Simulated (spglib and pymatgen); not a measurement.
# CsGeCl3 in R3m

Space group R3m, hexagonal axes (No. 160); a = 7.694 Å, b = 7.694 Å, c = 9.535 Å, α = 90.00°, β = 90.00°, γ = 120.00°

```tsv
atom	site	symmetry	x	y	z
Cs	3a	3m	0.0000	0.0000	0.9984
Ge	3a	3m	0.0000	0.0000	0.5155
Cl	9b	.m	0.1827	0.3654	0.3140
```

Question: Generate every atomic position in the conventional cell.

Answer: 15 atoms, in fractional coordinates:

| atom | x | y | z |
|---|---|---|---|
| Cs | 0.0000 | 0.0000 | 0.9984 |
| Cs | 0.3333 | 0.6667 | 0.6651 |
| Cs | 0.6667 | 0.3333 | 0.3317 |
| Ge | 0.0000 | 0.0000 | 0.5155 |
| Ge | 0.3333 | 0.6667 | 0.1822 |
| Ge | 0.6667 | 0.3333 | 0.8488 |
| Cl | 0.1827 | 0.3654 | 0.3140 |
| Cl | 0.1827 | 0.8173 | 0.3140 |
| Cl | 0.3013 | 0.1506 | 0.6473 |
| Cl | 0.5160 | 0.0321 | 0.9807 |
| Cl | 0.5160 | 0.4840 | 0.9807 |
| Cl | 0.6346 | 0.8173 | 0.3140 |
| Cl | 0.8494 | 0.1506 | 0.6473 |
| Cl | 0.8494 | 0.6987 | 0.6473 |
| Cl | 0.9679 | 0.4840 | 0.9807 |

Structure: Materials Project mp-22988, relaxed with DFT. Analysis: spglib and pymatgen, 0.01 Å.
